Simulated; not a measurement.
Vertical singlet–triplet gap (eV) of eight boron compounds: PBE beside CAM-B3LYP, computed with an electronic-structure code for isolated molecules in the bases named; differences from unrounded values. The eight are the first of their class met in an unordered collection, after screening for sound electronic states; none was chosen by its value. Functionals give these values as differences of separate SCF runs (ΔSCF), EOM-CCSD as a root; each molecule has one DFT geometry for both levels.

| molecule | basis | CAM-B3LYP | PBE | difference |
|---|---|---|---|---|
| C4H4BF, SMILES C1=CB(F)C=C1 | def2-TZVPD | 1.93 | 1.80 | -0.13 |
| C₄H₆BF, SMILES C#CB(F)CC | def2-TZVPD | 4.39 | ? | ? |
| C2H3BO3, SMILES O=C1COB1O | def2-TZVPD | 2.55 | 2.35 | -0.20 |
| C3H7BFN, SMILES C=CB(F)NC | def2-SVPD | 4.00 | 3.95 | -0.05 |
| C4H4BN, SMILES C(#C)B(N)C#C | def2-TZVPD | 4.52 | 4.07 | -0.44 |
| C3H8BFO, SMILES CCB(F)CO | def2-SVPD | 5.78 | ? | ? |
| C2H4BFO2, SMILES O[C@@H]1COB1F | def2-SVPD | 5.93 | ? | ? |
| CH₄BClOS, SMILES COB(S)Cl | def2-SVPD | 6.09 | 5.68 | -0.41 |

Task: Some entries are withheld; supply them. (An estimate is asked for; the answer gives what the named calculation found.)

Result: 
- C₄H₆BF, SMILES C#CB(F)CC, PBE: 4.35
- C₄H₆BF, SMILES C#CB(F)CC, difference: -0.04
- C2H4BFO2, SMILES O[C@@H]1COB1F, PBE: 5.23
- C2H4BFO2, SMILES O[C@@H]1COB1F, difference: -0.70
- C3H8BFO, SMILES CCB(F)CO, PBE: 4.98
- C3H8BFO, SMILES CCB(F)CO, difference: -0.79

PBE lies below CAM-B3LYP in 8 and above it in 0 of the eight; the mean signed difference is -0.34 and the largest -0.79 eV.
